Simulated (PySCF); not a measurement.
Gas-phase reaction: S2 + 2 H2 ⇌ 2 H2S

Energies from PySCF (xtb for GFN2), thermal terms from the rigid-rotor harmonic-oscillator model, ideal gas at 1 bar. Table values come from the NASA 1993 polynomials. † marks an energy on the PBE0/def2-TZVP geometry and frequencies; other levels use their own. MP2 and CCSD(T) freeze the core. 6-31G* has spherical d functions here. Open shells (unrestricted): S2 (multiplicity 3); the rest are closed-shell singlets. GFN2 has no spin-polarisation term. B3LYP is the form with VWN-RPA correlation. MP2 isn't extrapolated to the basis-set limit. CCSD(T) isn't extrapolated to the basis-set limit. The table's entry may be an old estimate for S2 (not checked at source).

| level | ΔH°(298 K), kJ |
|---|---|
| table | -169.4 |
| B3LYP/6-31G* | ___ |
| BLYP/def2-TZVP† | -126.8 |
| CCSD(T)/def2-TZVPP† | -174.8 |
| GFN2-xTB | ___ |
| M06-2X/def2-TZVP† | -157.7 |
| MP2/def2-SVP† | -175.9 |
| MP2/def2-TZVPP† | -169.6 |
| PBE/def2-SVP | -161.9 |
| PBE0/def2-SVP† | ___ |
| r2SCAN/def2-TZVP† | -140.6 |
| ωB97X-V/def2-TZVP† | ___ |

What belongs in the gaps?


- B3LYP/6-31G*, ΔH°(298 K), kJ: -134.5
- GFN2-xTB, ΔH°(298 K), kJ: -168.1
- PBE0/def2-SVP†, ΔH°(298 K), kJ: -184.5
- ωB97X-V/def2-TZVP†, ΔH°(298 K), kJ: -177.8
